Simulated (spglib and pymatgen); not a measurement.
Space group Pbam (No. 55); a = 5.956 Å, b = 11.550 Å, c = 3.561 Å, α = β = γ = 90.00°

```json
[
 {"atom": "Y", "site": "4g", "symmetry": "..m", "x": "0.3687", "y": "0.3511", "z": "0.0000"},
 {"atom": "B", "site": "4h", "symmetry": "..m", "x": "0.2105", "y": "0.1866", "z": "0.5000"},
 {"atom": "B", "site": "4h", "symmetry": "..m", "x": "0.1369", "y": "0.0308", "z": "0.5000"},
 {"atom": "B", "site": "4h", "symmetry": "..m", "x": "0.0222", "y": "0.3078", "z": "0.5000"},
 {"atom": "B", "site": "4h", "symmetry": "..m", "x": "0.1119", "y": "0.4532", "z": "0.5000"},
 {"atom": "Rh", "site": "4g", "symmetry": "..m", "x": "0.3578", "y": "0.0944", "z": "0.0000"}
]
```

Q: Generate every atomic position in the conventional cell.

A: 24 atoms, in fractional coordinates:

```csv
atom,x,y,z
Y,0.1313,0.8511,0.0000
Y,0.3687,0.3511,0.0000
Y,0.6313,0.6489,0.0000
Y,0.8687,0.1489,0.0000
B,0.2105,0.1866,0.5000
B,0.2895,0.6866,0.5000
B,0.7105,0.3134,0.5000
B,0.7895,0.8134,0.5000
B,0.1369,0.0308,0.5000
B,0.3631,0.5308,0.5000
B,0.6369,0.4692,0.5000
B,0.8631,0.9692,0.5000
B,0.0222,0.3078,0.5000
B,0.4778,0.8078,0.5000
B,0.5222,0.1922,0.5000
B,0.9778,0.6922,0.5000
B,0.1119,0.4532,0.5000
B,0.3881,0.9532,0.5000
B,0.6119,0.0468,0.5000
B,0.8881,0.5468,0.5000
Rh,0.1422,0.5944,0.0000
Rh,0.3578,0.0944,0.0000
Rh,0.6422,0.9056,0.0000
Rh,0.8578,0.4056,0.0000
```

Coordinates from mp-13341 of the Materials Project (computed, not measured). By spglib and pymatgen, symprec 0.01 Å.
